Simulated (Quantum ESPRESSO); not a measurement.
Output of a Quantum ESPRESSO run (abridged):

```
     Message from routine setup:
     using ibrav=0 with symmetry is DISCOURAGED, use correct ibrav instead
     G-vector sticks info
     --------------------
     sticks:   dense  smooth     PW     G-vecs:    dense   smooth      PW
     Sum        1069     847    253                22995    16361    2733

     bravais-lattice index     =            0
     lattice parameter (alat)  =       8.7790  a.u.
     unit-cell volume          =     478.4392 (a.u.)^3
     number of atoms/cell      =            2
     number of atomic types    =            1
     number of electrons       =        28.00
     number of Kohn-Sham states=           18
     kinetic-energy cutoff     =      40.0000  Ry
     charge density cutoff     =     200.0000  Ry
     scf convergence threshold =      1.0E-10
     mixing beta               =       0.7000
     number of iterations used =            8  plain     mixing
     Exchange-correlation=  SLA  PW   PBX  PBC
                           (   1   4   3   4   0   0   0)

     crystal axes: (cart. coord. in units of alat)
               a(1) = (   0.000000   0.707107   0.707107 )
               a(2) = (   0.707107   0.000000   0.707107 )
               a(3) = (   0.707107   0.707107   0.000000 )

     reciprocal axes: (cart. coord. in units 2 pi/alat)
               b(1) = ( -0.707107  0.707107  0.707107 )
               b(2) = (  0.707107 -0.707107  0.707107 )
               b(3) = (  0.707107  0.707107 -0.707107 )

     ./sn_pbe_v1.4.uspp.F.UPF
     Pseudo is Ultrasoft + core correction, Zval = 14.0
     Using radial grid of  891 points,  6 beta functions with:
     Q(r) pseudized with  8 coefficients,  rinner =    1.350   1.350   1.350
                                                       1.350   1.350

     atomic species   valence    mass     pseudopotential
     Sn               14.00   118.71000     Sn( 1.00)

      2 Sym. Ops., with inversion, found ( 1 have fractional translation)

   Cartesian axes

     site n.     atom                  positions (alat units)
         1        Sn     tau(   1) = (   0.0012883   0.0032569  -0.0027379  )
         2        Sn     tau(   2) = (   0.3522650   0.3502965   0.3562913  )

     number of k points=   172  Marzari-Vanderbilt smearing, width (Ry)=  0.0073

     Number of k-points >= 100: set verbosity='high' to print them.

     Dense  grid:    22995 G-vectors     FFT dimensions: (  40,  40,  40)

     Smooth grid:    16361 G-vectors     FFT dimensions: (  36,  36,  36)

     Initial potential from superposition of free atoms

     starting charge      25.9999, renormalised to      28.0000

     Self-consistent Calculation

     iteration #  1     ecut=    40.00 Ry     beta= 0.70
     Davidson diagonalization with overlap
     ethr =  1.00E-02,  avg # of iterations =  4.1

     total energy              =    -317.75513568 Ry
     estimated scf accuracy    <       2.14455959 Ry

     iteration #  2     ecut=    40.00 Ry     beta= 0.70
     Davidson diagonalization with overlap
     ethr =  7.66E-03,  avg # of iterations =  2.0

     total energy              =    -318.45746601 Ry
     estimated scf accuracy    <       0.19760351 Ry

     iteration #  3     ecut=    40.00 Ry     beta= 0.70
     Davidson diagonalization with overlap
     ethr =  7.06E-04,  avg # of iterations =  2.0

     total energy              =    -318.47043258 Ry
     estimated scf accuracy    <       0.00752689 Ry

   [... 7 blocks of this kind left out ...]

     iteration # 11     ecut=    40.00 Ry     beta= 0.70
     Davidson diagonalization with overlap
     ethr =  4.70E-12,  avg # of iterations =  1.9

     total energy              =    -318.47490236 Ry
     estimated scf accuracy    <          2.9E-10 Ry

     iteration # 12     ecut=    40.00 Ry     beta= 0.70
     Davidson diagonalization with overlap
     ethr =  1.04E-12,  avg # of iterations =  2.9

     End of self-consistent calculation

     Number of k-points >= 100: set verbosity='high' to print the bands.

     the Fermi energy is     7.3068 ev

!    total energy              =    -318.47490236 Ry
     estimated scf accuracy    <          1.0E-11 Ry
     smearing contrib. (-TS)   =       0.00001438 Ry
     internal energy E=F+TS    =    -318.47491675 Ry

     The total energy is F=E-TS. E is the sum of the following terms:
     one-electron contribution =    -158.70128495 Ry
     hartree contribution      =      96.29819231 Ry
     xc contribution           =     -86.00147273 Ry
     ewald contribution        =    -170.07035138 Ry

     convergence has been achieved in  12 iterations

     Forces acting on atoms (cartesian axes, Ry/au):

     atom    1 type  1   force =    -0.00262917   -0.00836417    0.00692684
     atom    2 type  1   force =     0.00262917    0.00836417   -0.00692684

     Total force =     0.015802     Total SCF correction =     0.000001

          total   stress  (Ry/bohr**3)                   (kbar)     P=       14.19
   0.00009676  -0.00003449   0.00004112           14.23       -5.07        6.05
  -0.00003449   0.00009620   0.00001602           -5.07       14.15        2.36
   0.00004112   0.00001602   0.00009636            6.05        2.36       14.18

   JOB DONE.
```

Question: Write an input that gives this output.

Answer: Other spellings and defaults could give the same log, and not every line can be read from it. The input that was run (DFT, PBE, plane waves, GBRV 1.5 ultrasoft (PBE) pseudopotentials):

```fortran
&control
   calculation = 'scf'
   prefix = 'pwscf'
   outdir = './work'
   pseudo_dir = './'
   tprnfor = .true.
   tstress = .true.
/
&system
   ibrav = 0
   celldm(1) = 8.7790446064
   nat = 2
   ntyp = 1
   ecutwfc = 40
   ecutrho = 200
   occupations = 'smearing'
   smearing = 'cold'
   degauss = 0.0073499
/
&electrons
   conv_thr = 1.0d-10
/
ATOMIC_SPECIES
Sn   118.7100  sn_pbe_v1.4.uspp.F.UPF
ATOMIC_POSITIONS angstrom
Sn    0.0059852427    0.0151306409   -0.0127194619
Sn    1.6365072573    1.6273618591    1.6552119619
K_POINTS automatic
7 7 7  0 0 0
CELL_PARAMETERS alat
   0.0000000000     0.7071067812     0.7071067812
   0.7071067812     0.0000000000     0.7071067812
   0.7071067812     0.7071067812     0.0000000000
```

The starting cell comes from a database of computed structures (which also holds hypothetical and non-ambient phases and stackings), without a prior relaxation at this level. Its atoms were displaced at random from the sites of space group no. 227.
